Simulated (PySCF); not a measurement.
Gas-phase reaction: 3 C3H8 ⇌ C5H8 (cyclic) + 4 CH4

Method: PySCF energies plus ideal-gas RRHO corrections (1 bar). Table values come from the NASA 1993 polynomials. † marks an energy on the PBE0/def2-TZVP geometry and frequencies. All species are closed-shell singlets. The table's entry may be an old estimate for C5H8 (cyclic) (not checked at source).

ωB97X-V/def2-TZVP† gives ΔH°(298 K) = 70.1 kJ.

Q: What does ωB97M-V/def2-TZVP† give, and where does the table lie?

A: ωB97M-V/def2-TZVP†: 59.5 kJ. Table: 49.5 kJ.
